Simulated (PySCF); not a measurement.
Gas-phase reaction: BF + B2H6 + Cl2 = 2 BH2Cl + BH2F

Method: PySCF energies (xtb for GFN2) plus ideal-gas RRHO corrections (1 bar). † marks an energy on the PBE0/def2-TZVP geometry and frequencies; other levels use their own. MP2 and CCSD(T) freeze the core. 6-31G* has spherical d functions here. All species are closed-shell singlets. B3LYP is the form with VWN-RPA correlation. BH2Cl, BH2F: computed as isolated molecules; such fragments, hydroxides, amides, oligomers or adducts are transient or little studied in the gas. MP2 isn't extrapolated to the basis-set limit; its ΔH°(298 K) is -478.3 kJ in def2-SVP and -432.0 kJ in def2-TZVPP. CCSD(T) isn't extrapolated to the basis-set limit; its ΔH°(298 K) is -447.8 kJ in def2-SVP and -404.2 kJ in def2-TZVPP. The harmonic model lacks anharmonicity and excited electronic states, which grow with temperature; levels with a mode under 35 cm⁻¹ are left out.

ΔH° and ΔS° at 298 K: B3LYP/def2-TZVP† -416 kJ, 36 J/K; CCSD(T)/def2-SVP† -448 kJ, 36 J/K; CCSD(T)/def2-TZVPP† -404 kJ, 36 J/K; GFN2-xTB -519 kJ, 34 J/K; HF/6-31G* -523 kJ, 37 J/K; MP2/def2-TZVPP† -432 kJ, 36 J/K.

Q: With the heat capacities included, give log10 K (1 bar) at 1000, 1200, 1400, 1600, 2500 K from B3LYP/def2-TZVP†, CCSD(T)/def2-SVP†, CCSD(T)/def2-TZVPP†, GFN2-xTB, HF/6-31G*, MP2/def2-TZVPP†.

A: 
| T (K) | B3LYP/def2-TZVP† | CCSD(T)/def2-SVP† | CCSD(T)/def2-TZVPP† | GFN2-xTB | HF/6-31G* | MP2/def2-TZVPP† |
|---|---|---|---|---|---|---|
| 1000 | 23.5 | 25.2 | 22.9 | 28.8 | 29.2 | 24.4 |
| 1200 | 19.9 | 21.3 | 19.4 | 24.2 | 24.6 | 20.6 |
| 1400 | 17.3 | 18.4 | 16.8 | 21.0 | 21.3 | 17.9 |
| 1600 | 15.3 | 16.3 | 14.9 | 18.5 | 18.9 | 15.8 |
| 2500 | 10.3 | 10.9 | 10.0 | 12.3 | 12.6 | 10.6 |
